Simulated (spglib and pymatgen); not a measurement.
Space group R-3m, hexagonal axes (No. 166); a = b = 5.6223 Å, c = 14.3976 Å, α = β = 90.00°, γ = 120.00°

| atom | site | symmetry | x | y | z |
|---|---|---|---|---|---|
| Cs | 3b | -3m | 0.0000 | 0.0000 | 0.5000 |
| P | 3a | -3m | 0.0000 | 0.0000 | 0.0000 |
| F | 18h | .m | 0.2720 | 0.1360 | 0.0648 |

Q: Expand the sites to the full conventional cell.

A: 24 atoms, in fractional coordinates:

| atom | x | y | z |
|---|---|---|---|
| Cs | 0.0000 | 0.0000 | 0.5000 |
| Cs | 0.3333 | 0.6667 | 0.1667 |
| Cs | 0.6667 | 0.3333 | 0.8333 |
| P | 0.0000 | 0.0000 | 0.0000 |
| P | 0.3333 | 0.6667 | 0.6667 |
| P | 0.6667 | 0.3333 | 0.3333 |
| F | 0.0613 | 0.5307 | 0.6019 |
| F | 0.1360 | 0.2720 | 0.9352 |
| F | 0.1360 | 0.8640 | 0.9352 |
| F | 0.1973 | 0.3947 | 0.7315 |
| F | 0.1973 | 0.8027 | 0.7315 |
| F | 0.2720 | 0.1360 | 0.0648 |
| F | 0.3947 | 0.1973 | 0.2685 |
| F | 0.4693 | 0.5307 | 0.6019 |
| F | 0.4693 | 0.9387 | 0.6019 |
| F | 0.5307 | 0.0613 | 0.3981 |
| F | 0.5307 | 0.4693 | 0.3981 |
| F | 0.6053 | 0.8027 | 0.7315 |
| F | 0.7280 | 0.8640 | 0.9352 |
| F | 0.8027 | 0.1973 | 0.2685 |
| F | 0.8027 | 0.6053 | 0.2685 |
| F | 0.8640 | 0.1360 | 0.0648 |
| F | 0.8640 | 0.7280 | 0.0648 |
| F | 0.9387 | 0.4693 | 0.3981 |

The structure is the DFT-relaxed one (GGA, GGA+U or r2SCAN) of Materials Project entry mp-675011. Worked out with spglib and pymatgen to 0.01 Å.
